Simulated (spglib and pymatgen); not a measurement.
CaPd: one structure

Given:

```cif
data_CaPd
_chemical_formula_sum 'Ca1 Pd1'
_space_group_name_H-M_alt 'P 1'
_space_group_IT_number 1
_cell_length_a 3.50569
_cell_length_b 3.50569
_cell_length_c 3.50569
_cell_angle_alpha 90.000
_cell_angle_beta 90.000
_cell_angle_gamma 90.000
loop_
_space_group_symop_operation_xyz
  'x, y, z'
loop_
_atom_site_label
_atom_site_type_symbol
_atom_site_fract_x
_atom_site_fract_y
_atom_site_fract_z
_atom_site_occupancy
Ca1 Ca 0.00000 0.00000 0.00000 1
Pd1 Pd 0.50000 0.50000 0.50000 1
```

Problem. Determine the space group and list the independent atoms.

Solution. Cubic, point group m-3m, Pearson symbol cP2, CsCl type structure; the primitive cell holds 2 atoms. Sites, in one of the equivalent choices of origin:

Space group Pm-3m (No. 221); a = b = c = 3.506 Å, α = β = γ = 90.00°

```tsv
atom	site	symmetry	x	y	z
Ca	1a	m-3m	0.0000	0.0000	0.0000
Pd	1b	m-3m	0.5000	0.5000	0.5000
```

Structure: Materials Project mp-213, relaxed with DFT. By spglib and pymatgen, symprec 0.01 Å.
